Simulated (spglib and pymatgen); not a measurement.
# CsSmGeS₄ in P2₁2₁2₁

Space group P2₁2₁2₁ (No. 19); a = 6.5907 Å, b = 6.8614 Å, c = 18.0861 Å, α = 90.00°, β = 90.00°, γ = 90.00°

| atom | site | symmetry | x | y | z |
|---|---|---|---|---|---|
| Cs | 4a | 1 | 0.0053 | 0.0061 | 0.0323 |
| Sm | 4a | 1 | 0.2069 | 0.0198 | 0.7725 |
| Ge | 4a | 1 | 0.2083 | 0.5151 | 0.1667 |
| S | 4a | 1 | 0.1013 | 0.5808 | 0.2810 |
| S | 4a | 1 | 0.3996 | 0.2465 | 0.1553 |
| S | 4a | 1 | 0.0623 | 0.2494 | 0.6470 |
| S | 4a | 1 | 0.0595 | 0.0114 | 0.4064 |

### Question
Do the factor-group analysis of the Γ-point phonons.

### Answer
Point group 222, 28 atoms in the primitive cell, 84 modes. Γ = 21A + 21B1 + 21B2 + 21B3. Acoustic: B1 + B2 + B3. IR active: 20B1 + 20B2 + 20B3. Raman active: 21A + 20B1 + 20B2 + 20B3. Silent: none. (Labels as in phonopy's character tables, standard setting.)

Structure: Materials Project mp-556979, relaxed with DFT. Worked out with spglib and pymatgen to 0.01 Å.
